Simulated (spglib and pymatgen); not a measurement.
**Dy(CoGe)₆: one structure**

Dy(CoGe)6: hexagonal, a = 5.0884 Å, b = 5.0884 Å, c = 7.8770 Å, α = 90.00°, β = 90.00°, γ = 120.00°.

**Question.** Compute d for (2 3 -1) and (311) and their interplanar angle.

**Answer.** d(2 3 -1) = 1.003 Å, d(311) = 1.208 Å, angle between normals 27.8°; both lie in the zone [4 -5 -7].

**Question.** Give the spacings of the planes (201) and (2 -1 1) and the angle between them.

**Answer.** d(201) = 2.122 Å, d(2 -1 1) = 2.421 Å, angle between normals 28.8°; both lie in the zone [1 0 -2].

**Question.** Compute d for (-2 1 1) and (3 0 -1) and their interplanar angle.

**Answer.** d(-2 1 1) = 2.421 Å, d(3 0 -1) = 1.444 Å, angle between normals 150.1°; both lie in the zone [-1 1 -3].

The structure is the DFT-relaxed one (GGA, GGA+U or r2SCAN) of Materials Project entry mp-1104374. Analysis: spglib and pymatgen, 0.01 Å.
